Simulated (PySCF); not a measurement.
Gas-phase reaction: S6 + 3 O2 ⇌ 6 SO

Computed with PySCF (xtb for GFN2) and rigid-rotor harmonic-oscillator thermochemistry at 1 bar. † marks an energy on the PBE0/def2-TZVP geometry and frequencies; other levels use their own. MP2 freezes the core. 6-31G* has spherical d functions here. Open shells (unrestricted): O2 (multiplicity 3), SO (multiplicity 3); the rest are closed-shell singlets. GFN2 has no spin-polarisation term. B3LYP is the form with VWN-RPA correlation. MP2 isn't extrapolated to the basis-set limit.

```tsv
level	ΔH°(298 K), kJ
B3LYP/6-31G*	___
BLYP/def2-TZVP†	___
GFN2-xTB	___
MP2/def2-SVP†	-38
PBE0/def2-TZVP	-11
r2SCAN/def2-TZVP†	-60
LDA/def2-TZVP†	118
```

Q: What belongs in the gaps?

A: 
- B3LYP/6-31G*, ΔH°(298 K), kJ: -34
- BLYP/def2-TZVP†, ΔH°(298 K), kJ: -144
- GFN2-xTB, ΔH°(298 K), kJ: -319
